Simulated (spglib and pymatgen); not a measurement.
InPd3: a form to analyse

```
InPd3
1.0
    4.00490     0.00000     0.00000
    0.00000     4.00490     0.00000
    0.00000     0.00000     4.00490
In Pd
1 3
Direct
  0.00000   0.00000   0.00000
  0.50000   0.50000   0.00000
  0.00000   0.50000   0.50000
  0.50000   0.00000   0.50000
```

Q: Compute the reciprocal basis b1, b2, b3 (a_i·b_j = 2π δ_ij).

A: rows in 1/Å:
```
1.5689  0.0000  0.0000
0.0000  1.5689  0.0000
0.0000  0.0000  1.5689
```

Zone volume 3.862 Å⁻³.

Q: How many irreducible k-points remain of a Γ-centred 6×6×6 mesh, with time reversal?

A: 20 of 216.

Coordinates from mp-31337 of the Materials Project (computed, not measured). By spglib and pymatgen, symprec 0.01 Å.
